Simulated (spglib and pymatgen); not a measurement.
**Na$_{6}$Cd$_{16}$Au$_{7}$: one structure**

```cif
data_Au28Cd64Na24
_chemical_formula_sum 'Na24 Cd64 Au28'
_space_group_name_H-M_alt 'Fm-3m'
_space_group_IT_number 225
_space_group_name_Hall '-F 4 2 3'
_cell_length_a 13.65266
_cell_length_b 13.65266
_cell_length_c 13.65266
_cell_angle_alpha 90.000
_cell_angle_beta 90.000
_cell_angle_gamma 90.000
loop_
_atom_site_label
_atom_site_type_symbol
_atom_site_symmetry_multiplicity
_atom_site_Wyckoff_symbol
_atom_site_fract_x
_atom_site_fract_y
_atom_site_fract_z
_atom_site_occupancy
Na1 Na 24 e 0.00000 0.00000 0.21101 1
Cd1 Cd 32 f 0.38087 0.38087 0.38087 1
Cd2 Cd 32 f 0.16325 0.16325 0.16325 1
Au1 Au 4 b 0.50000 0.50000 0.50000 1
Au2 Au 24 d 0.00000 0.25000 0.25000 1
```

Task: List the strongest reflections for Mo Kα radiation (λ = 0.71073 Å).

Result: Simulated powder pattern, Mo Kα, λ = 0.71073 Å (kinematic, ideal powder, no thermal factors, no anomalous dispersion; the 30 strongest lines at most, above 1 %, up to 2θ = 45°):

| 2θ (°) | I/Imax (%) | hkl |
|---|---|---|
| 5.17 | 22 | (111) |
| 5.97 | 20 | (200) |
| 10.35 | 41 | (222) |
| 14.65 | 5.6 | (422) |
| 15.55 | 16 | (333)+(511) |
| 16.93 | 100 | (440) |
| 17.72 | 25 | (531) |
| 17.97 | 3.7 | (600)+(442) |
| 18.95 | 8.2 | (620) |
| 19.66 | 3.6 | (533) |
| 19.88 | 40 | (622) |
| 21.43 | 4.8 | (551)+(711) |
| 21.64 | 2.9 | (640) |
| 23.07 | 3.0 | (731)+(553) |
| 24.04 | 11 | (800) |
| 25.52 | 3.7 | (660)+(822) |
| 26.23 | 7.5 | (662) |
| 26.93 | 4.8 | (840) |
| 27.44 | 12 | (753)+(911) |
| 28.27 | 3.5 | (664) |
| 28.75 | 5.0 | (931) |
| 29.55 | 27 | (844) |
| 30.02 | 12 | (933)+(755) |
| 31.39 | 15 | (666)+(10 2 2) |
| 34.25 | 9.9 | (880) |
| 34.66 | 8.0 | (971)+(955) |
| 35.87 | 18 | (10 6 2) |
| 38.45 | 7.6 | (12 4 0) |
| 40.76 | 5.9 | (13 3 1)+(977) |
| 43.65 | 5.7 | (14 2 2)+(10 10 2) |

Coordinates from mp-982883 of the Materials Project (computed, not measured). Analysis: spglib and pymatgen, 0.01 Å.
